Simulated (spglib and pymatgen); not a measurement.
Space group P2₁/c (No. 14); a = 5.403 Å, b = 13.700 Å, c = 7.582 Å, α = 90.00°, β = 109.86°, γ = 90.00°

```
atom  site  symmetry       x       y       z
----  ----  --------  ------  ------  ------
Na      4e         1  0.1388  0.7297  0.0464
Tb      4e         1  0.0179  0.4941  0.2519
Si      4e         1  0.4297  0.3597  0.1438
Si      4e         1  0.4186  0.1378  0.0679
O       4e         1  0.3135  0.2491  0.0802
O       4e         1  0.3867  0.3778  0.3460
O       4e         1  0.2148  0.4345  0.0159
O       4e         1  0.7345  0.3641  0.1689
O       4e         1  0.2023  0.0616  0.0830
O       4e         1  0.7161  0.1254  0.1990
```

### Question
Generate every atomic position in the conventional cell.

### Answer
40 atoms, in fractional coordinates:

| atom | x | y | z |
|---|---|---|---|
| Na | 0.1388 | 0.7297 | 0.0464 |
| Na | 0.1388 | 0.7703 | 0.5464 |
| Na | 0.8612 | 0.2297 | 0.4536 |
| Na | 0.8612 | 0.2703 | 0.9536 |
| Tb | 0.0179 | 0.0059 | 0.7519 |
| Tb | 0.0179 | 0.4941 | 0.2519 |
| Tb | 0.9821 | 0.5059 | 0.7481 |
| Tb | 0.9821 | 0.9941 | 0.2481 |
| Si | 0.4297 | 0.1403 | 0.6438 |
| Si | 0.4297 | 0.3597 | 0.1438 |
| Si | 0.5703 | 0.6403 | 0.8562 |
| Si | 0.5703 | 0.8597 | 0.3562 |
| Si | 0.4186 | 0.1378 | 0.0679 |
| Si | 0.4186 | 0.3622 | 0.5679 |
| Si | 0.5814 | 0.6378 | 0.4321 |
| Si | 0.5814 | 0.8622 | 0.9321 |
| O | 0.3135 | 0.2491 | 0.0802 |
| O | 0.3135 | 0.2509 | 0.5802 |
| O | 0.6865 | 0.7491 | 0.4198 |
| O | 0.6865 | 0.7509 | 0.9198 |
| O | 0.3867 | 0.1222 | 0.8460 |
| O | 0.3867 | 0.3778 | 0.3460 |
| O | 0.6133 | 0.6222 | 0.6540 |
| O | 0.6133 | 0.8778 | 0.1540 |
| O | 0.2148 | 0.0655 | 0.5159 |
| O | 0.2148 | 0.4345 | 0.0159 |
| O | 0.7852 | 0.5655 | 0.9841 |
| O | 0.7852 | 0.9345 | 0.4841 |
| O | 0.2655 | 0.6359 | 0.8311 |
| O | 0.2655 | 0.8641 | 0.3311 |
| O | 0.7345 | 0.1359 | 0.6689 |
| O | 0.7345 | 0.3641 | 0.1689 |
| O | 0.2023 | 0.0616 | 0.0830 |
| O | 0.2023 | 0.4384 | 0.5830 |
| O | 0.7977 | 0.5616 | 0.4170 |
| O | 0.7977 | 0.9384 | 0.9170 |
| O | 0.2839 | 0.6254 | 0.3010 |
| O | 0.2839 | 0.8746 | 0.8010 |
| O | 0.7161 | 0.1254 | 0.1990 |
| O | 0.7161 | 0.3746 | 0.6990 |

Coordinates from mp-1198731 of the Materials Project (computed, not measured). Analysis: spglib and pymatgen, 0.01 Å.
